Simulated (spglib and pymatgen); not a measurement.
Space group P4/mmm (No. 123); a = 4.207 Å, b = 4.207 Å, c = 5.575 Å, α = 90.00°, β = 90.00°, γ = 90.00°

| atom | site | symmetry | x | y | z |
|---|---|---|---|---|---|
| Ce | 1b | 4/mmm | 0.0000 | 0.0000 | 0.5000 |
| Al | 2h | 4mm | 0.5000 | 0.5000 | 0.2595 |
| B | 1a | 4/mmm | 0.0000 | 0.0000 | 0.0000 |
| Ru | 2f | mmm. | 0.0000 | 0.5000 | 0.0000 |

**Question.** List all atoms of the conventional cell.

**Answer.** 6 atoms, in fractional coordinates:

```csv
atom,x,y,z
Ce,0.0000,0.0000,0.5000
Al,0.5000,0.5000,0.2595
Al,0.5000,0.5000,0.7405
B,0.0000,0.0000,0.0000
Ru,0.0000,0.5000,0.0000
Ru,0.5000,0.0000,0.0000
```

The structure is the DFT-relaxed one (GGA, GGA+U or r2SCAN) of Materials Project entry mp-1071272. (spglib and pymatgen; tolerance 0.01 Å.)
